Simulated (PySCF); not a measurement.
A structure optimised at B3LYP-D3(BJ)/def2-SVP, used in a PySCF frequency run:

```xyz
13

C     -1.4917     1.3069    -0.3472
B     -0.7324    -0.0376    -0.0904
C     -1.4175    -1.4421    -0.0056
C      0.8337     0.0441     0.1836
O      1.2759     0.1792     1.3050
O      1.6332    -0.0360    -0.9016
H     -2.5257     1.1835    -0.7025
H     -0.9454     1.9935    -1.0144
H     -1.5375     1.8203     0.6348
H     -0.9617    -2.1004     0.7512
H     -2.5081    -1.4052     0.1376
H     -1.2327    -1.9331    -0.9833
H      2.5539     0.0311    -0.5835
```

Q: Write its SMILES and formula.

A: CB(C)C(=O)O, C₃H₇BO₂

Q: What are its rotational constants (standard atomic weights)?

A: 4.6157, 2.4762, 2.2448 GHz
